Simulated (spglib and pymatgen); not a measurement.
Space group C2/c (No. 15); a = 8.7733 Å, b = 13.5063 Å, c = 5.2239 Å, α = γ = 90.00°, β = 124.14°

| atom | site | symmetry | x | y | z |
|---|---|---|---|---|---|
| Al | 4e | 2 | 0.0000 | 0.0500 | 0.7500 |
| H | 8f | 1 | 0.2498 | 0.0738 | 0.3336 |
| H | 8f | 1 | 0.2358 | 0.3521 | 0.2287 |
| H | 8f | 1 | 0.0949 | 0.2196 | 0.6288 |
| Cl | 4e | 2 | 0.0000 | 0.3376 | 0.2500 |
| O | 8f | 1 | 0.1397 | 0.0377 | 0.1788 |
| O | 8f | 1 | 0.3470 | 0.3372 | 0.2294 |

**Question.** List the spots of the zero-order Laue zone for the beam along [100].

**Answer.** one of each Friedel pair, out to 0.64 1/Å (kinematic intensities, thin crystal, no double diffraction; above 0.5 % of the strongest):

| hkl | g (1/Å) | d (Å) | I (%) |
|---|---|---|---|
| 020 | 0.148 | 6.753 | 9.5 |
| 021 | 0.275 | 3.641 | 60 |
| 0 2 -1 | 0.275 | 3.641 | 60 |
| 040 | 0.296 | 3.377 | 2.4 |
| 041 | 0.376 | 2.661 | 39 |
| 0 4 -1 | 0.376 | 2.661 | 39 |
| 060 | 0.444 | 2.251 | 25 |
| 002 | 0.463 | 2.162 | 100 |
| 061 | 0.501 | 1.997 | 2.2 |
| 0 6 -1 | 0.501 | 1.997 | 2.2 |
| 042 | 0.549 | 1.821 | 3.1 |
| 0 4 -2 | 0.549 | 1.821 | 3.1 |
| 080 | 0.592 | 1.688 | 12 |
| 081 | 0.636 | 1.573 | 9.3 |
| 0 8 -1 | 0.636 | 1.573 | 9.3 |

Structure: Materials Project mp-1190676, relaxed with DFT. Worked out with spglib and pymatgen to 0.01 Å.
